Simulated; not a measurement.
Input and output of a self-consistent single point for a (001) slab of NaI (cut from a parent of space group no. 225; 8 atoms in the cell) (unnamed code).

Level of theory: PBE (plane waves, PAW; the unnamed code).

```
CELL_PARAMETERS angstrom
      4.51864     0.00000     0.00000
     -4.51864     4.51864     0.00000
      0.00000     0.00000    25.65600
ATOMIC_POSITIONS crystal
  I  0.00000 0.50000 0.43727
  I  0.00000 0.00000 0.31182
  I  0.00000 0.50000 0.68818
  I  0.00000 0.00000 0.56273
  Na 0.00000 0.00000 0.43727
  Na 0.00000 0.50000 0.31182
  Na 0.00000 0.00000 0.68818
  Na 0.00000 0.50000 0.56273
```

Reference input (self-consistent single point, DFT, PBE, plane waves, default PAW files): kpoints.mp_grid.grid = 7 7 1; hamiltonian.xc = pbe; hamiltonian.pseudopotentials = {kind: paw} (the program's default PAW files); scf.occupations.method = fermi_dirac; scf.occupations.width = 0.1 eV. This run's input differs from it in these lines:

Input for the unnamed code:
```diff
@@ -15,3 +15,3 @@
 kpoints:
-  mp_grid: { grid: [7, 7, 1] }
+  mp_grid: { grid: [3, 3, 1] }
 hamiltonian:
```

Log, with long lists cut:

```
SCF iter   1: F=—  HF=-36007.195447 eV  |F-HF|=—  |Δ(HF+E_count)|=         —  Δρ=2.63e-4  dr2=6.80e-4  ethr=1.77e-3  ⟨swp⟩=11.7  Hψ=926  notcnv=0
all-band conjugate gradients solve this SCF's bands
preconditioner: auto → Resta (q_TF=auto, 2.084 Å⁻¹)
SCF iter   2: F=—  HF=-36007.194738 eV  |F-HF|=—  |Δ(HF+E_count)|=   7.10e-4  Δρ=2.10e-4  dr2=3.50e-4  ethr=6.54e-7  ⟨swp⟩=3.0  Hψ=444  notcnv=0
   [... lines left out ...]
SCF iter   5: F=—  HF=-36007.195266 eV  |F-HF|=—  |Δ(HF+E_count)|=   4.08e-6  Δρ=2.15e-5  dr2=3.14e-6  ethr=7.50e-9  ⟨swp⟩=2.0  Hψ=300  notcnv=0  defer=5
iter 6 met the thresholds in force, and the SCF goes on: an eigenvalue changes by 29.13 meV, over its tolerance of 10.00 meV (output.eigenvalues, Limitations)
SCF iter   6: F=-36007.195267 eV  HF=-36007.195266 eV  |F-HF|=2.36e-7  |Δ(HF+E_count)|=   3.03e-7  Δρ=3.88e-6  dr2=5.92e-8  ethr=9.62e-11  ⟨swp⟩=14.7  Hψ=1159  notcnv=0
SCF iter   7: F=-36007.195267 eV  HF=-36007.195267 eV  |F-HF|=1.15e-8  |Δ(HF+E_count)|=   2.54e-7  Δρ=5.28e-7  dr2=1.52e-9  ethr=5.69e-11  ⟨swp⟩=8.3  Hψ=847  notcnv=0
SCF 1 converged in 7 iterations: F = -36007.195267 eV  dr2 = 1.52e-9
an eigenvalue changed by more than its tolerance at an iteration that met the thresholds in force, so the SCF went on 1 time …
Free energy (F): -36007.195267 eV
Internal energy: -36007.195267 eV  (E = F + TS)
E sigma→0 (E₀):  -36007.195267 eV
Entropy (-TS):   -0.000000 eV (-0.000 meV/atom)
Fermi energy:    0.817069 eV
--- Forces (eV/Å), atoms counted from 1 ---
  atom   1  I      0.00000000     0.00000000    -0.00639763
  atom   2  I      0.00000000     0.00000000    -0.19409666
  atom   3  I      0.00000000     0.00000000     0.19409666
  atom   4  I      0.00000000     0.00000000     0.00639763
  atom   5  Na     0.00000000     0.00000000    -0.01413995
  atom   6  Na     0.00000000     0.00000000     0.11434044
  atom   7  Na     0.00000000     0.00000000    -0.11434044
  atom   8  Na     0.00000000     0.00000000     0.01413995
--- Stress (GPa, compression-positive) ---
        0.377317       0.000000       0.000000
        0.000000       0.377317       0.000000
        0.000000       0.000000       0.255462
  P = ⅓ Tr σ = 0.3367 GPa (3.367 kbar)
  The stress holds the Pulay correction. Without it, at fixed plane waves, as pw.x and ABINIT print it: P = 0.3313 GPa
```

The run converged in 7 iterations. Against the reference run the free energy rises by 8.9 meV/atom, the largest force goes from 0.201 to 0.194 eV/Å and the gap on the mesh hardly changes (3.705 to 3.698 eV).

The starting cell comes from a database of computed structures (which also holds hypothetical and non-ambient phases and stackings), without a prior relaxation at this level. The slab is cut from that crystal, and its faces are unrelaxed. Its lattice was rescaled in the plane by a random factor within 2.5 % of one. Spin-orbit coupling is off. Spin polarisation is off, though cut faces can carry moments; a gap of a slab can lie between surface states.
